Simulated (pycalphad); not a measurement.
# Effect of Cu content in Al-Mg-Cu

Computed with pycalphad from the COST 507 light-alloy database (1999), at 1 atm. The database dates from 1999; later assessments differ in places, in temperatures and in the compounds included. Amounts are mole fractions of atoms.

| alloy | liquidus (°C) | first solid | solidus (°C) | phases at 267 °C |
|---|---|---|---|---|
| Al-0.42Mg-0.11Cu (at.%) | 658 | FCC_A1 | 647 | FCC_A1 1.00 |
| Al-0.42Mg-0.22Cu (at.%) | ? | FCC_A1 | ? | ? |
| Al-0.42Mg-0.32Cu (at.%) | 656 | FCC_A1 | 634 | FCC_A1 0.99, ALCU_THETA 0.01 |
| Al-0.42Mg-0.43Cu (at.%) | 656 | FCC_A1 | 628 | FCC_A1 0.99, ALCU_THETA 0.01 |
| Al-0.42Mg-0.86Cu (at.%) | 653 | FCC_A1 | 604 | FCC_A1 0.98, ALCU_THETA 0.02 |
| Al-0.42Mg-1.72Cu (at.%) | 648 | FCC_A1 | 566 | FCC_A1 0.95, ALCU_THETA 0.05 |

Q: Complete the blanks.

A: 
- Al-0.42Mg-0.22Cu (at.%), liquidus (°C): 657
- Al-0.42Mg-0.22Cu (at.%), solidus (°C): 641
- Al-0.42Mg-0.22Cu (at.%), phases at 267 °C: FCC_A1 1.00, ALCU_THETA under 0.01

Database names, with the compositions (at.%) that they take in these runs: ALCU_THETA: Al 67 Cu 32. FCC_A1 is fcc.
